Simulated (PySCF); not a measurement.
Gas-phase reaction: i-Si4H10 + 2 C2H6 → 2 CH3SiH3 + 2 CH3SiH2

Computed with PySCF and rigid-rotor harmonic-oscillator thermochemistry at 1 bar. † marks an energy on the PBE0/def2-TZVP geometry and frequencies; other levels use their own. MP2 and CCSD(T) freeze the core. Open shells (unrestricted): CH3SiH2 (multiplicity 2); the rest are closed-shell singlets. B3LYP is the form with VWN-RPA correlation. CH3SiH2: computed as isolated molecules; such fragments, hydroxides, amides, oligomers or adducts are transient or little studied in the gas. MP2 isn't extrapolated to the basis-set limit. CCSD(T) isn't extrapolated to the basis-set limit.

| level | ΔH°(298 K), kJ |
|---|---|
| B3LYP/def2-TZVP† | 228 |
| BLYP/def2-TZVP† | ? |
| CCSD(T)/def2-SVP† | 264 |
| MP2/def2-TZVPP† | ? |
| PBE0/def2-TZVP | 252 |
| LDA/def2-TZVP† | ? |

### Question
Some entries are withheld; supply them.

### Answer

- BLYP/def2-TZVP†, ΔH°(298 K), kJ: 221
- MP2/def2-TZVPP†, ΔH°(298 K), kJ: 238
- LDA/def2-TZVP†, ΔH°(298 K), kJ: 297
